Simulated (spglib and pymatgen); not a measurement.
Mg$_{3}$BH$_{3}$O$_{6}$ structure problem

Space group P6₃/m (No. 176); a = b = 9.116 Å, c = 3.206 Å, α = β = 90.00°, γ = 120.00°

```csv
atom,site,symmetry,x,y,z
Mg,6h,m..,0.6566,0.0327,0.2500
B,2c,-6..,0.3333,0.6667,0.2500
H,6h,m..,0.1710,0.0047,0.2500
O,6h,m..,0.1577,0.5561,0.2500
O,6h,m..,0.2921,0.0860,0.2500
```

Primitive lattice vectors (Å):
```
 9.1164   0.0000   0.0000
-4.5582   7.8950   0.0000
 0.0000   0.0000   3.2062
```

**Question.** Give the reciprocal lattice vectors (with 2π) and the volume of the Brillouin zone.

**Answer.** rows in 1/Å:
```
0.6892  0.3979  0.0000
0.0000  0.7958  0.0000
0.0000  0.0000  1.9597
```

Zone volume 1.075 Å⁻³.

**Question.** Reduce the Γ-centred 4×4×10 Monkhorst–Pack mesh by symmetry and time reversal: how many points are left?

**Answer.** 24 of 160.

Structure: Materials Project mp-554719, relaxed with DFT. By spglib and pymatgen, symprec 0.01 Å.
